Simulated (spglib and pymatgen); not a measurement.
**Sr3LiBiO6: a form to analyse**

```yaml
crystal:
  lattice:
    - [4.83446, -5.05133, 0.00000]
    - [4.83446, 5.05133, 0.00000]
    - [-0.40839, 0.00000, 6.97874]
  atoms:
    - { symbol: Li, position: [0.75000, 0.22800, 0.27210] }
    - { symbol: Li, position: [0.22800, 0.75000, 0.77210] }
    - { symbol: Sr, position: [0.74830, 0.89690, 0.60320] }
    - { symbol: Sr, position: [0.89690, 0.74830, 0.10320] }
    - { symbol: Sr, position: [0.09950, 0.25030, 0.90030] }
    - { symbol: Sr, position: [0.25030, 0.09950, 0.40030] }
    - { symbol: Sr, position: [0.40100, 0.59900, 0.25140] }
    - { symbol: Sr, position: [0.59900, 0.40100, 0.75140] }
    - { symbol: Bi, position: [0.00070, 0.50030, 0.49900] }
    - { symbol: Bi, position: [0.50030, 0.00070, 0.99900] }
    - { symbol: O, position: [0.91680, 0.20800, 0.54500] }
    - { symbol: O, position: [0.20800, 0.91680, 0.04500] }
    - { symbol: O, position: [0.05170, 0.42170, 0.20850] }
    - { symbol: O, position: [0.42170, 0.05170, 0.70850] }
    - { symbol: O, position: [0.70810, 0.54890, 0.42360] }
    - { symbol: O, position: [0.54890, 0.70810, 0.92360] }
    - { symbol: O, position: [0.07660, 0.79260, 0.45100] }
    - { symbol: O, position: [0.79260, 0.07660, 0.95100] }
    - { symbol: O, position: [0.95530, 0.58210, 0.79210] }
    - { symbol: O, position: [0.58210, 0.95530, 0.29210] }
    - { symbol: O, position: [0.29060, 0.44800, 0.57940] }
    - { symbol: O, position: [0.44800, 0.29060, 0.07940] }
```

Q: Convert this structure to an XYZ file.

A: 
```xyz
22
Lattice="4.8345 -5.0513 0.0000 4.8345 5.0513 0.0000 -0.4084 0.0000 6.9787" Properties=species:S:1:pos:R:3 pbc="T T T"
Li     4.6170    -2.6368     1.8989
Li     4.4128     2.6368     5.3883
Sr     7.7073     0.7506     4.2096
Sr     7.9115    -0.7506     0.7202
Sr     1.3234     0.7617     6.2830
Sr     1.5276    -0.7617     2.7936
Sr     4.7318     1.0002     1.7545
Sr     4.5276    -1.0002     5.2438
Bi     2.2183     2.5236     3.4824
Bi     2.0141    -2.5236     6.9718
O      5.2152    -3.5804     3.8034
O      5.4194     3.5804     0.3140
O      2.2035     1.8690     1.4551
O      1.9993    -1.8690     4.9444
O      5.9039    -0.8042     2.9562
O      5.6997     0.8042     6.4456
O      4.0179     3.6168     3.1474
O      3.8137    -3.6168     6.6368
O      7.1090    -1.8852     5.5279
O      7.3132     1.8852     2.0385
O      3.3341     0.7951     4.0435
O      3.5383    -0.7951     0.5541
```

The structure is the DFT-relaxed one (GGA, GGA+U or r2SCAN) of Materials Project entry mp-1218428. Worked out with spglib and pymatgen to 0.01 Å.
